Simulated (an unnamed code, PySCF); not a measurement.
Gas-phase reaction (SMILES): CCC[C@H](C)O → CC[CH][C@H](C)O + H atom; the C-H bond at the site shown breaks (other sites are not compared here).

Structures are relaxed separately at B3LYP-D3(BJ)/def2-TZVP in the unnamed code, one conformer each, not searched for the lowest. Cores are frozen in the correlated levels unless marked. UHF or UKS for open shells. No spin-orbit coupling. No relativistic terms. CBS(X,Y): correlation extrapolated as X^-3; Hartree-Fock from the larger set. [CCSD(T)-MP2]/basis is that difference in the basis named. Thermal terms are rigid-rotor harmonic-oscillator values from B3LYP-D3(BJ) frequencies (unnamed code or PySCF) at 298.15 K and 1 atm. 1 Eh = 627.5095 kcal/mol. Atoms have translation alone.

| species | E, RI-MP2/CBS(cc-pVTZ,cc-pVQZ)+[CCSD(T)-MP2]/cc-pVTZ (unnamed code) (Eh) | E, wB97M-V/def2-TZVPD (unnamed code) (Eh) | H - E (Eh) |
|---|---|---|---|
| CCC[C@H](C)O | -272.66632 | -272.94466 | 0.17355 |
| CC[CH][C@H](C)O | -271.99235 | -272.27902 | 0.15921 |
| H atom | -0.49995 | -0.49411 | 0.00236 |

Problem. Work out ΔE and ΔH at 298.15 K at the first level, then ΔH at the second.

Solution. 
1. ΔE = [(-271.99235) + (-0.49995)] - [(-272.66632)] = 0.17402 Eh = 109.2 kcal/mol at RI-MP2/CBS(cc-pVTZ,cc-pVQZ)+[CCSD(T)-MP2]/cc-pVTZ.
2. The terms H - E add up to -0.01198 Eh, so ΔH = (0.17402 + (-0.01198))×627.5095 = 101.7 kcal/mol.
3. At wB97M-V/def2-TZVPD the same steps give ΔE = 107.6 and ΔH = 100.1 kcal/mol, a shift of -1.6 from the first level.
4. These values are not checked against measurement here, since the tables used lack a sound gas-phase enthalpy of formation for at least one species.
